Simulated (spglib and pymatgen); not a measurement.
An unreduced description of a crystal follows.

```
CELL_PARAMETERS angstrom
     11.82507    14.63382     3.37147
     12.31057   -12.73283    -5.98048
     11.50775     1.29339    -3.18742
ATOMIC_POSITIONS crystal
  Dy 0.94118 0.13600 0.08120
  Dy 0.44118 0.64470 0.72147
  Dy 0.94118 0.92458 0.80307
  Dy 0.94118 0.43328 0.28392
  Dy 0.94118 0.64470 0.58295
  Dy 0.44118 0.92458 0.94159
  Dy 0.44118 0.43328 0.44334
  Dy 0.44118 0.13600 0.24062
  S  0.94118 0.06071 0.36645
  S  0.94118 0.36037 0.14519
  S  0.94118 0.81857 0.49930
  S  0.44118 0.20891 0.37935
  S  0.94118 0.45603 0.75614
  S  0.94118 0.11325 0.59892
  S  0.94118 0.20891 0.79665
  S  0.44118 0.45603 0.92562
  S  0.44118 0.75071 0.02524
  S  0.44118 0.81857 0.45738
  S  0.94118 0.50857 0.41859
  S  0.94118 0.75071 0.06716
  S  0.44118 0.06071 0.10595
  S  0.44118 0.50857 0.15809
  S  0.44118 0.11325 0.76840
  S  0.44118 0.36037 0.72789
  Sr 0.44118 0.69572 0.34445
  Sr 0.94118 0.87356 0.18009
  Sr 0.94118 0.69572 0.85793
  Sr 0.44118 0.87356 0.66661
```

Problem. What is the symmetry of this crystal? Give space group, standard cell and sites.

Solution. Orthorhombic, point group mmm, Pearson symbol oP28; the primitive cell holds 28 atoms. Sites, in one of the equivalent choices of origin:

Space group Pnma (No. 62); a = 12.0109 Å, b = 3.9883 Å, c = 14.3241 Å, α = β = γ = 90.00°

```tsv
atom	site	symmetry	x	y	z
Sr	4c	.m.	0.2433	0.7500	0.1611
Dy	4c	.m.	0.0693	0.7500	0.3899
Dy	4c	.m.	0.4203	0.2500	0.3986
S	4c	.m.	0.0210	0.2500	0.7839
S	4c	.m.	0.1302	0.2500	0.0261
S	4c	.m.	0.2087	0.2500	0.3257
S	4c	.m.	0.4153	0.2500	0.0786
```

Structure: Materials Project mp-980666, relaxed with DFT. Worked out with spglib and pymatgen to 0.01 Å.
